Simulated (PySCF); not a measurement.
Gas-phase reaction: TaCl₅ + NH₃ → TaCl₃NH + Cl₂ + 2 H

Method: PySCF energies plus ideal-gas RRHO corrections (1 bar). † marks an energy on the PBE0/def2-TZVP geometry and frequencies; other levels use their own. Open shells (unrestricted): H (multiplicity 2); the rest are closed-shell singlets. Ta: scalar-relativistic def2 core potential, no spin-orbit coupling. TaCl₃NH: computed as isolated molecules; such fragments, hydroxides, amides, oligomers or adducts are transient or little studied in the gas. The harmonic model lacks anharmonicity and excited electronic states, which grow with temperature; levels with a mode under 35 cm⁻¹ are left out. Soft modes under 120 cm⁻¹ make the harmonic entropy rough for TaCl₅, TaCl₃NH.

ΔH° and ΔS° at 298 K: PBE/def2-SVP 736 kJ, 223 J/K; PBE0/def2-QZVP† 740 kJ, 221 J/K; PBE0/def2-SVP† 750 kJ, 221 J/K.

### Question
With the heat capacities included, give log10 K (1 bar) at 800, 1000, 1600, 2000, 2500 K from PBE/def2-SVP, PBE0/def2-QZVP†, PBE0/def2-SVP†.

### Answer
```tsv
T (K)	PBE/def2-SVP	PBE0/def2-QZVP†	PBE0/def2-SVP†
800	-36.0	-36.4	-37.0
1000	-26.2	-26.5	-27.0
1600	-11.5	-11.7	-12.0
2000	-6.5	-6.7	-7.0
2500	-2.6	-2.7	-2.9
```
